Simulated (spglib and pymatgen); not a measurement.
Space group P-4m2 (No. 115); a = b = 3.8079 Å, c = 8.2739 Å, α = β = γ = 90.00°

| atom | site | symmetry | x | y | z |
|---|---|---|---|---|---|
| Ti | 2g | 2mm. | 0.5000 | 0.0000 | 0.2626 |
| Cu | 1a | -4m2 | 0.0000 | 0.0000 | 0.0000 |
| Sb | 2g | 2mm. | 0.0000 | 0.5000 | 0.3750 |
| Sb | 1b | -4m2 | 0.5000 | 0.5000 | 0.0000 |

### Question
What layers does a cut along (110) meet, and what is the surface unit cell?

### Answer
Surface mesh 5.385 Å × 8.274 Å, angle 90.0°, area 44.56 Å². The stacking repeats (up to a lateral shift) every 2.693 Å. Layers (atoms within 0.1 Å grouped), per mesh:

```tsv
layer	height (Å)	atoms	gap to next (Å)
1	0.00	Sb2 Ti2	1.35
2	1.35	Sb Cu	1.35
```

The structure is the DFT-relaxed one (GGA, GGA+U or r2SCAN) of Materials Project entry mp-505804. Worked out with spglib and pymatgen to 0.01 Å.
